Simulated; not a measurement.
An unreduced description of a crystal follows.

```yaml
crystal:
  lattice:
    - [-3.22512, 3.32450, 1.92116]
    - [-0.30771, -2.72432, 4.19777]
    - [4.48368, -1.21699, -3.45534]
  atoms:
    - { symbol: Ni, position: [0.40611, 0.53504, 0.69316] }
    - { symbol: Ni, position: [0.90611, 0.53504, 0.69316] }
    - { symbol: O, position: [0.65611, 0.86837, 0.69316] }
    - { symbol: O, position: [0.15611, 0.20171, 0.69316] }
```

Question: Determine the space group and list the independent atoms.

Answer: Hexagonal, point group 6/mmm, Pearson symbol hP4, NiAs type structure; the primitive cell holds 4 atoms. Sites, in one of the equivalent choices of origin:

Space group P6₃/mmc (No. 194); a = b = 2.895 Å, c = 5.014 Å, α = β = 90.00°, γ = 120.00°

| atom | site | symmetry | x | y | z |
|---|---|---|---|---|---|
| Ni | 2a | -3m. | 0.0000 | 0.0000 | 0.0000 |
| O | 2c | -6m2 | 0.3333 | 0.6667 | 0.2500 |

Cell and atoms are relaxed ones (r2SCAN, magnetic, in a state not proven the lowest, no dispersion term). This is a model phase: the elements were set into a structure type, and it need not exist. By spglib and pymatgen, symprec 0.01 Å.
